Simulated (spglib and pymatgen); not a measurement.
The cell below is in an arbitrary setting: basis, origin, orientation and order of atoms are not standard.

```yaml
crystal:
  lattice:
    - [0.00000, -4.08845, 0.00000]
    - [11.47458, 4.08845, 0.00000]
    - [-11.47458, 4.08845, 5.59974]
  atoms:
    - { symbol: F, position: [0.78046, 0.65182, 0.87367] }
    - { symbol: F, position: [0.24706, 0.57822, 0.91387] }
    - { symbol: F, position: [0.36086, 0.69202, 0.41387] }
    - { symbol: F, position: [0.66666, 0.53802, 0.37367] }
    - { symbol: Se, position: [0.06841, 0.93282, 0.88062] }
    - { symbol: Se, position: [0.62101, 0.95912, 0.40692] }
    - { symbol: Se, position: [0.40651, 0.27092, 0.38062] }
    - { symbol: Se, position: [0.95911, 0.29722, 0.90692] }
    - { symbol: Y, position: [0.93632, 0.77408, 0.40727] }
    - { symbol: Y, position: [0.38232, 0.74708, 0.88027] }
    - { symbol: Y, position: [0.64520, 0.48296, 0.90727] }
    - { symbol: Y, position: [0.09120, 0.45596, 0.38027] }
```

### Question
Find the space group, the conventional cell and the occupied Wyckoff positions.

### Answer
Orthorhombic, point group mmm, Pearson symbol oP12; the primitive cell holds 12 atoms. Sites, in one of the equivalent choices of origin:

Space group Pnma (No. 62); a = 11.4746 Å, b = 4.0884 Å, c = 5.5997 Å, α = β = γ = 90.00°

```tsv
atom	site	symmetry	x	y	z
Y	4c	.m.	0.1456	0.2500	0.4865
Se	4c	.m.	0.1690	0.2500	0.9869
F	4c	.m.	0.0569	0.7500	0.4799
```

Structure: Materials Project mp-1187888, relaxed with DFT. Analysis: spglib and pymatgen, 0.01 Å.
